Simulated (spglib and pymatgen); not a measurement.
An unreduced description of a crystal follows.

```yaml
crystal:
  lattice:
    - [-1.66391, -2.88197, 33.39609]
    - [1.66391, 2.88197, 0.00000]
    - [-3.32781, 0.00000, 0.00000]
  atoms:
    - { symbol: Ga, position: [0.91176, 0.02148, 0.63669] }
    - { symbol: Ga, position: [0.41176, 0.85482, 0.30336] }
    - { symbol: In, position: [0.66176, 0.43815, 0.97002] }
    - { symbol: In, position: [0.16176, 0.93815, 0.97002] }
    - { symbol: O, position: [0.27286, 0.04925, 0.97002] }
    - { symbol: O, position: [0.85176, 0.96148, 0.63669] }
    - { symbol: O, position: [0.97176, 0.08148, 0.63669] }
    - { symbol: O, position: [0.05066, 0.82705, 0.97002] }
    - { symbol: O, position: [0.91176, 0.68815, 0.97002] }
    - { symbol: O, position: [0.69456, 0.80428, 0.63669] }
    - { symbol: O, position: [0.77286, 0.54925, 0.97002] }
    - { symbol: O, position: [0.55066, 0.32705, 0.97002] }
    - { symbol: O, position: [0.12896, 0.23868, 0.63669] }
    - { symbol: O, position: [0.41176, 0.18815, 0.97002] }
    - { symbol: O, position: [0.47176, 0.91482, 0.30336] }
    - { symbol: O, position: [0.35176, 0.79482, 0.30336] }
    - { symbol: O, position: [0.62896, 0.07202, 0.30336] }
    - { symbol: O, position: [0.19456, 0.63762, 0.30336] }
    - { symbol: Zn, position: [0.49066, 0.26705, 0.97002] }
    - { symbol: Zn, position: [0.99066, 0.76705, 0.97002] }
    - { symbol: Zn, position: [0.75396, 0.86368, 0.63669] }
    - { symbol: Zn, position: [0.06956, 0.17928, 0.63669] }
    - { symbol: Zn, position: [0.56956, 0.01262, 0.30336] }
    - { symbol: Zn, position: [0.33286, 0.10925, 0.97002] }
    - { symbol: Zn, position: [0.83286, 0.60925, 0.97002] }
    - { symbol: Zn, position: [0.25396, 0.69702, 0.30336] }
```

Q: What is the symmetry of this crystal? Give space group, standard cell and sites.

A: Hexagonal, point group 6/mmm, Pearson symbol hP26; the primitive cell holds 26 atoms. Sites, in one of the equivalent choices of origin:

Space group P6₃/mmc (No. 194); a = b = 3.328 Å, c = 33.396 Å, α = β = 90.00°, γ = 120.00°

| atom | site | symmetry | x | y | z |
|---|---|---|---|---|---|
| Zn | 4f | 3m. | 0.6667 | 0.3333 | 0.0922 |
| Zn | 4e | 3m. | 0.0000 | 0.0000 | 0.1711 |
| In | 2a | -3m. | 0.0000 | 0.0000 | 0.0000 |
| Ga | 2d | -6m2 | 0.6667 | 0.3333 | 0.2500 |
| O | 4f | 3m. | 0.6667 | 0.3333 | 0.0328 |
| O | 4e | 3m. | 0.0000 | 0.0000 | 0.1111 |
| O | 4f | 3m. | 0.6667 | 0.3333 | 0.1900 |
| O | 2b | -6m2 | 0.0000 | 0.0000 | 0.2500 |

The structure is the DFT-relaxed one (GGA, GGA+U or r2SCAN) of Materials Project entry mp-1153970. Analysis: spglib and pymatgen, 0.01 Å.
